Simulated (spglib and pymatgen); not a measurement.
K2SmCl5: one structure

```cif
data_Cl20K8Sm4
_chemical_formula_sum 'K8 Sm4 Cl20'
_space_group_name_H-M_alt 'Pnma'
_space_group_IT_number 62
_space_group_name_Hall '-P 2ac 2n'
_cell_length_a 12.73943
_cell_length_b 8.65309
_cell_length_c 7.96807
_cell_angle_alpha 90.000
_cell_angle_beta 90.000
_cell_angle_gamma 90.000
loop_
_space_group_symop_operation_xyz
  'x, y, z'
  '-x, -y, -z'
  '-x+1/2, -y, z+1/2'
  'x+1/2, y, -z+1/2'
  'x+1/2, -y+1/2, -z+1/2'
  '-x+1/2, y+1/2, z+1/2'
  '-x, y+1/2, -z'
  'x, -y+1/2, z'
loop_
_atom_site_label
_atom_site_type_symbol
_atom_site_symmetry_multiplicity
_atom_site_Wyckoff_symbol
_atom_site_fract_x
_atom_site_fract_y
_atom_site_fract_z
_atom_site_occupancy
K1 K 8 d 0.17201 0.00460 0.55065 1
Sm1 Sm 4 c 0.00504 0.25000 0.07666 1
Cl1 Cl 4 c 0.29643 0.25000 0.33676 1
Cl2 Cl 4 c 0.17756 0.25000 0.87221 1
Cl3 Cl 4 c 0.00818 0.25000 0.42300 1
Cl4 Cl 8 d 0.07726 0.54304 0.16426 1
```

**Question.** Treat the ions as point charges K +1, Sm +3, Cl -1: what are the Madelung potentials and the lattice sum per formula unit?

**Answer.** Ewald energy -62.95 eV per K2SmCl5 (-6073 kJ/mol). Potentials: K (8d) -9.02 V, Sm (4c) -21.17 V, Cl (4c at 0.296, 0.250, 0.337) 8.80 V, Cl (4c at 0.178, 0.250, 0.872) 8.34 V, Cl (4c at 0.008, 0.250, 0.423) 8.01 V, Cl (8d) 9.60 V (zero of potential: the cell average). This is the point-charge term alone, without repulsion, polarisation or covalency.

The structure is the DFT-relaxed one (GGA, GGA+U or r2SCAN) of Materials Project entry mp-1211774. By spglib and pymatgen, symprec 0.01 Å.
